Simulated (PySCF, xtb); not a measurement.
NaH, SMILES [NaH].

xtb with GFN2-xTB at its own geometry gives an orbital gap of 3.92 eV and a dipole moment of 6.21 D.

Coordinates come from a PBE0-D3(BJ)/def2-TZVPD optimisation.

**Question.** What does HF/def2-TZVPD run with PySCF give? (An estimate is asked for; the answer gives what the named calculation found.)

**Answer.** gap 7.35 eV (levels -7.48 and -0.13 eV), dipole 6.94 D.
